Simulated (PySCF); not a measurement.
Gas-phase reaction: BCl₂NH₂ = BCl₂ + NH₂

Method: PySCF energies (xtb for GFN2) plus ideal-gas RRHO corrections (1 bar). † marks an energy on the PBE0/def2-TZVP geometry and frequencies; other levels use their own. 6-31G* has spherical d functions here. Open shells (unrestricted): BCl₂ (multiplicity 2), NH₂ (multiplicity 2); the rest are closed-shell singlets. GFN2 has no spin-polarisation term. BCl₂NH₂: computed as isolated molecules; such fragments, hydroxides, amides, oligomers or adducts are transient or little studied in the gas.

ωB97X-V/def2-TZVP† gives ΔH°(298 K) = 569 kJ.

**Question.** What do GFN2-xTB, HF/6-31G*, HF/def2-TZVP† give?

**Answer.** GFN2-xTB: 638 kJ; HF/6-31G*: 441 kJ; HF/def2-TZVP†: 436 kJ. For scale, ΔH°(298 K) is 569 kJ at this level, 578 kJ at ωB97M-V/def2-TZVP†, and runs from 436 to 642 kJ over the 20 levels computed.
